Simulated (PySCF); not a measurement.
Gas-phase reaction: 6 BH2F = 2 B2H6 + 2 BF2 + F2

Method: PySCF energies (xtb for GFN2) plus ideal-gas RRHO corrections (1 bar). † marks an energy on the PBE0/def2-TZVP geometry and frequencies; other levels use their own. MP2 and CCSD(T) freeze the core. 6-31G* has spherical d functions here. Open shells (unrestricted): BF2 (multiplicity 2); the rest are closed-shell singlets. GFN2 has no spin-polarisation term. BH2F: computed as isolated molecules; such fragments, hydroxides, amides, oligomers or adducts are transient or little studied in the gas. MP2 isn't extrapolated to the basis-set limit; its ΔH°(298 K) is 979.5 kJ in def2-SVP and 954.6 kJ in def2-TZVPP. CCSD(T) isn't extrapolated to the basis-set limit; its ΔH°(298 K) is 962.6 kJ in def2-SVP and 935.7 kJ in def2-TZVPP. The harmonic model lacks anharmonicity and excited electronic states, which grow with temperature; levels with a mode under 35 cm⁻¹ are left out.

```tsv
level	ΔE electronic, kJ	ΔH°(298 K), kJ	ΔS°(298 K), J/K	ΔG°(1200 K), kJ
BLYP/def2-TZVP†	909	921	-175	1125
CCSD(T)/def2-SVP†	951	963	-175	1167
GFN2-xTB	1131	1128	-171	1325
HF/6-31G*	1058	1068	-179	1278
MP2/def2-TZVPP†	942	955	-175	1159
ωB97M-V/def2-TZVP†	926	938	-175	1142
```
ΔH° is lowest at BLYP/def2-TZVP† and highest at GFN2-xTB. No reference value is set beside these.
